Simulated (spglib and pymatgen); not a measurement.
A powder of ScBr₂ is tetragonal.

Simulated powder pattern, Cu Kα, λ = 1.54184 Å (kinematic, ideal powder, no thermal factors, no anomalous dispersion; the 18 strongest lines at most, above 1 %, up to 2θ = 90°):

| 2θ (°) | I/Imax (%) |
|---|---|
| 18.67 | 23 |
| 26.53 | 29 |
| 29.73 | 27 |
| 30.34 | 100 |
| 37.87 | 33 |
| 38.36 | 29 |
| 47.25 | 30 |
| 48.48 | 12 |
| 49.27 | 28 |
| 54.63 | 6.4 |
| 56.11 | 7.2 |
| 56.46 | 13 |
| 57.91 | 7.7 |
| 63.11 | 14 |
| 75.06 | 10 |
| 77.56 | 10 |
| 79.11 | 6.2 |
| 81.23 | 15 |

What lattice and cell parameters give these lines?

Centring P, a = b = 6.7204 Å, c = 3.7555 Å, α = β = γ = 90.00°. Lines: 18.67° (110), 26.53° (200), 29.73° (210), 30.34° (111), 37.87° (220), 38.36° (211), 47.25° (301), 48.48° (002), 49.27° (311), 54.63° (400), 56.11° (202), 56.46° (410), 57.91° (212), 63.11° (222), 75.06° (431)+(501), 77.56° (412), 79.11° (113), 81.23° (521). The structure behind the pattern has space group P4₂/mnm (No. 136); the lines alone need not fix it.

Coordinates from mp-862565 of the Materials Project (computed, not measured). (spglib and pymatgen; tolerance 0.01 Å.)
